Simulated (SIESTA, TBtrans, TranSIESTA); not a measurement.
# LDA against a PBE, DZP reference: atomic chains with a guest or a stretched bond

How far does the conductance move between the reference level (PBE, DZP, open boundaries) and LDA, and what does the change save or cost?

Set-up. SIESTA 5.4.2 with TranSIESTA and TBtrans: numerical atomic orbitals, PseudoDojo norm-conserving files converted to PSML, energy shift 0.01 Ry unless named, half-infinite leads by self-energies, 300 K. The conductance is the thermal mean of T(E) in units of G0 = 2e²/h for one cell. Reference: PBE, DZP, open boundaries. Compared level: LDA with its own pseudopotential files, DZP. Both levels of a row ran on one geometry, relaxed or as built as listed.

The runs side by side:

| row | junction | relaxed | channels of the lead, reference | G (G0), reference | G (G0), LDA | ratio | r.m.s. difference of T(E), ±0.6 eV | core-min, reference | core-min, LDA |
| --- | --- | --- | --- | --- | --- | --- | --- | --- | --- |
| 1 | C3 chain between two Re chains | yes | 6.00 | 1.99 | 1.99 | 1.00 | 0.0058 | 2.4 | 1.7 |
| 2 | B chain with two Si atoms in line | yes | 2.00 | 1.98 | 1.98 | 0.999 | 0.0018 | 1.4 | 1.0 |
| 3 | Sb chain with two Si atoms in line | yes | 3.00 | 1.46 | 1.47 | 1.01 | 0.030 | 1.3 | 0.85 |
| 4 | C8 chain between two In chains | yes | 3.00 | 1.16 | 1.22 | 1.05 | 0.047 | 2.9 | 1.9 |
| 5 | Pb chain with an O atom bridging one bond | partly | 3.00 | 1.04 | 1.04 | 1.00 | 0.0033 | 2.3 | 1.4 |
| 6 | Al chain with an N atom on top of one atom | no | 2.00 | 0.935 | 0.933 | 0.998 | 0.011 | 2.9 | 1.9 |
| 7 | Na chain with one V atom in line | no | 1.00 | 0.844 | 0.864 | 1.02 | 0.025 | 6.7 | 3.3 |
| 8 | Cr chain with two Al atoms in line | no | 2.00 | 0.768 | 0.851 | 1.11 | 0.053 | 11 | 7.0 |
| 9 | Ag chain with a C atom bridging one bond | yes | 1.00 | 0.732 | 0.729 | 0.996 | 0.046 | 1.6 | 0.92 |

**Reading.** 8 of the 9 junctions come within 10 % of PBE with DZP, and 9 within a factor of 2. The geometric mean of the ratios, exp of the mean of their logarithms, is exp(0.020) = 1.02; ratios over 1.02: 3, under 0.98: 0; without the row that departs most the mean is 1.01. The largest departure in the logarithm is row 8 (Cr chain with two Al atoms in line), a ratio of 1.11; it is spin-polarised, so another magnetic solution can be part of the cause. The cost is 0.49 to 0.74 times that of the reference, 0.64 at the median.

What the numbers leave out: DZP is a reference here, not the truth: the basis is incomplete, most of all across vacuum, semilocal functionals misplace levels, and spin-orbit coupling is left out. Rows 7 and 8 are spin-polarised from a ferromagnetic start (T and channels are means of the spins), the others not, though low-coordinated Re can carry moments. Lone O2, N, B, C or O guests can be open-shell. Times come from shared hosts. Of the 420 sessions of this class, the number left out whole is 136, for an early edition of the runs, faulty files, no convergence, a gapped lead or one at a band edge, G over 15 % from T(E_F), a Fermi level near vacuum, forces over 9 eV/Å or a relaxation far from its end, over 0.1 electron out of balance, couplings past the next layer or a poor join to the electrodes, a rerun that disagreed, or no guest. 63 sessions, partly the same, have records that are kept apart from joined tables.

Measured cost of this study's runs, whether or not they are used above (basis DZP), on shared hosts:

| program | run | level | formula | atoms | k-mesh | transverse mesh | hardware | runs | wall time |
| --- | --- | --- | --- | --- | --- | --- | --- | --- | --- |
| SIESTA | relaxation | PBE | Re4C; In5C4 | 15 to 18 | 1×1×3 | – | 4 MPI ranks of Arm Neoverse V1 | 2 | 3.2 to 5.3 min each |
| SIESTA | SCF | PBE | Re; In | 3 to 4 | 1×1×2 | 1×1 | 4 MPI ranks of Arm Neoverse V1 | 2 | 4 to 4.3 s each |
| TranSIESTA | SCF | PBE | Re4C; In5C4 | 15 to 18 | 1×1×2 | 1×1 | 4 MPI ranks of Arm Neoverse V1 | 2 | 29 to 37 s each |
| TBtrans | transmission | PBE | Re4C; In5C4 | 15 to 18 | 1×1×2 | 1×1 | 4 MPI ranks of Arm Neoverse V1 | 2 | 1.6 to 2.9 s each |
| SIESTA | SCF | LDA | Re; In | 3 to 4 | 1×1×2 | 1×1 | 4 MPI ranks of Arm Neoverse V1 | 2 | 3 to 3.1 s each |
| TranSIESTA | SCF | LDA | Re4C; In5C4 | 15 to 18 | 1×1×2 | 1×1 | 4 MPI ranks of Arm Neoverse V1 | 2 | 19 to 24 s each |
| TBtrans | transmission | LDA | Re4C; In5C4 | 15 to 18 | 1×1×2 | 1×1 | 4 MPI ranks of Arm Neoverse V1 | 2 | 1.5 to 2.9 s each |
| SIESTA | relaxation | PBE | SiB7 | 16 | 1×1×4 | – | 2 MPI ranks of Arm Neoverse V1 | 1 | 69 s |
| SIESTA | SCF | PBE | B; Pb; Al | 3 to 5 | 1×1×2 | 1×1 | 2 MPI ranks of Arm Neoverse V1 | 3 | 4.8 to 10 s each |
| TranSIESTA | SCF | PBE | SiB7; Pb10O; Al13N | 11 to 16 | 1×1×2 | 1×1 | 2 MPI ranks of Arm Neoverse V1 | 3 | 34 to 77 s each |
| TBtrans | transmission | PBE | SiB7; Pb10O; Al13N | 11 to 16 | 1×1×2 | 1×1 | 2 MPI ranks of Arm Neoverse V1 | 3 | 2 to 2.9 s each |
| SIESTA | SCF | LDA | B; Pb; Al | 3 to 5 | 1×1×2 | 1×1 | 2 MPI ranks of Arm Neoverse V1 | 3 | 4.3 to 5.9 s each |
| TranSIESTA | SCF | LDA | SiB7; Pb10O; Al13N | 11 to 16 | 1×1×2 | 1×1 | 2 MPI ranks of Arm Neoverse V1 | 3 | 23 to 48 s each |
| TBtrans | transmission | LDA | SiB7; Pb10O; Al13N | 11 to 16 | 1×1×2 | 1×1 | 2 MPI ranks of Arm Neoverse V1 | 3 | 2 to 2.9 s each |
| SIESTA | relaxation | PBE | SiSb5; Ag10C | 11 to 12 | 1×1×3 to 1×1×4 | – | 2 MPI ranks of Arm Neoverse V2 | 2 | 65 s to 6.8 min each |
| SIESTA | SCF | PBE | Sb; Ag | 3 | 1×1×2 | 1×1 | 2 MPI ranks of Arm Neoverse V2 | 2 | 4.5 to 5.9 s each |
| TranSIESTA | SCF | PBE | SiSb5; Ag10C | 11 to 12 | 1×1×2 | 1×1 | 2 MPI ranks of Arm Neoverse V2 | 2 | 31 to 43 s each |
| TBtrans | transmission | PBE | SiSb5; Ag10C | 11 to 12 | 1×1×2 | 1×1 | 2 MPI ranks of Arm Neoverse V2 | 2 | 2.2 to 2.3 s each |
| SIESTA | SCF | LDA | Sb; Ag | 3 | 1×1×2 | 1×1 | 2 MPI ranks of Arm Neoverse V2 | 2 | 3.4 to 3.5 s each |
| TranSIESTA | SCF | LDA | SiSb5; Ag10C | 11 to 12 | 1×1×2 | 1×1 | 2 MPI ranks of Arm Neoverse V2 | 2 | 20 to 22 s each |
| TBtrans | transmission | LDA | SiSb5; Ag10C | 11 to 12 | 1×1×2 | 1×1 | 2 MPI ranks of Arm Neoverse V2 | 2 | 2.2 to 2.3 s each |
| SIESTA | SCF | PBE, spin-polarised | Na; Cr | 3 to 4 | 1×1×2 | 1×1 | 4 MPI ranks of Arm Neoverse N1 | 2 | 6.9 to 11 s each |
| TranSIESTA | SCF | PBE, spin-polarised | Na10V; AlCr6 | 11 to 14 | 1×1×2 | 1×1 | 4 MPI ranks of Arm Neoverse N1 | 2 | 93 s to 2.5 min each |
| TBtrans | transmission | PBE, spin-polarised | Na10V; AlCr6 | 11 to 14 | 1×1×2 | 1×1 | 4 MPI ranks of Arm Neoverse N1 | 2 | 1.2 to 7.9 s each |
| SIESTA | SCF | LDA, spin-polarised | Na; Cr | 3 to 4 | 1×1×2 | 1×1 | 4 MPI ranks of Arm Neoverse N1 | 2 | 4.4 to 7.8 s each |
| TranSIESTA | SCF | LDA, spin-polarised | Na10V; AlCr6 | 11 to 14 | 1×1×2 | 1×1 | 4 MPI ranks of Arm Neoverse N1 | 2 | 44 to 89 s each |
| TBtrans | transmission | LDA, spin-polarised | Na10V; AlCr6 | 11 to 14 | 1×1×2 | 1×1 | 4 MPI ranks of Arm Neoverse N1 | 2 | 1.2 to 7.8 s each |

Each time is that of one step. Some steps read the files of earlier runs, which need not all be listed here.
